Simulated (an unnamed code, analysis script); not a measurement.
## LaMnO3: magnetic anisotropy by several levels: cost of one run

unnamed code; unnamed-code DFT on spinors with self-consistent spin-orbit coupling, moments typed along an axis; LDA, PAW set soft_1; PAW set soft_1. The cell holds 10 atoms.

input.yaml

```yaml
crystal:
  lattice:
    - [2.7504, 1.5879441804, 4.4253333333]
    - [-2.7504, 1.5879441804, 4.4253333333]
    - [0.0, -3.1758883608, 4.4253333333]
  atoms:
    - { symbol: La, position: [0.75, 0.75, 0.75] }
    - { symbol: La, position: [0.25, 0.25, 0.25] }
    - { symbol: Mn, position: [0.0, 0.0, 0.0], spin: 2.83, spin_axis: [0.0, 1.0, 0.0] }
    - { symbol: Mn, position: [0.5, 0.5, 0.5], spin: 2.83, spin_axis: [0.0, 1.0, 0.0] }
    - { symbol: O, position: [0.8067, 0.6933, 0.25] }
    - { symbol: O, position: [0.25, 0.8067, 0.6933] }
    - { symbol: O, position: [0.6933, 0.25, 0.8067] }
    - { symbol: O, position: [0.1933, 0.3067, 0.75] }
    - { symbol: O, position: [0.75, 0.1933, 0.3067] }
    - { symbol: O, position: [0.3067, 0.75, 0.1933] }
kpoints:
  mp_grid: { grid: [6, 6, 6] }
hamiltonian:
  xc: lda
  pseudopotentials: { kind: paw_fr, paw: { folder: soft_1 }, xc_functional: pbe }
scf:
  occupations: { method: fermi_dirac, width: 0.05 }
  max_iter: 120
  convergence: { dr2_threshold: 1.0e-08 }
  lower_state_search: "off"
basis:
  ecutwfc: 420.0
magnetization:
  noncollinear: true
  spin_orbit: true
output:
  hubbard: { sites: [{ species: Mn, l: d }] }
```

Command:

```bash
dft run input.yaml --threads 1 --pin off --max-ram 2048MiB --backend cpu --events-out ev --progress --plain --runs-dir out
```

For reference, a run of the same kind (10 atoms, 32 k-points, 108 bands, 2,253 plane waves and two-component spinors; 15 SCF cycles) took 6.7 min and 1.2 GiB on the same hardware.

What time and memory should one allow on 1 thread of Arm Neoverse V1, shared host?

A cutoff of 420 eV is a sphere of radius 10.5 Å⁻¹, so a cell of 116 Å³ holds about V·G³/6π² = 2,266 plane waves. Symmetry cuts the 6×6×6 mesh from 216 to 68 points. The run has 68 k-points, 108 bands, 2,253 plane waves and two-component spinors. Taking the work of a cycle as k-points × spins × bands × plane waves, that is 2.1 times the reference, or 14 min at the reference's 15 cycles. The run needed 20 SCF cycles, which makes it about 19 min. One copy of the wavefunctions takes 0.49 GiB at 16 bytes a coefficient, against 0.23 GiB in the reference; grids, projectors and work arrays come on top. Measured: about 17 min, with a peak of 1.7 GiB. The estimate holds within 25 %.

[Logs and program files are shortened in this print: banners, set-up blocks, solver, clock and traceback lines can be left out without a mark of their own.]

[Logs are printed without paths, hosts, clocks, repeated set-up lines and the standing remarks that a program may print on its own settings, such as how far it seeks lower states.]

[Hosts, paths, dates, database ids (printed as entryN), source tags and the programs' standing remarks are cut or masked in the printed files.]
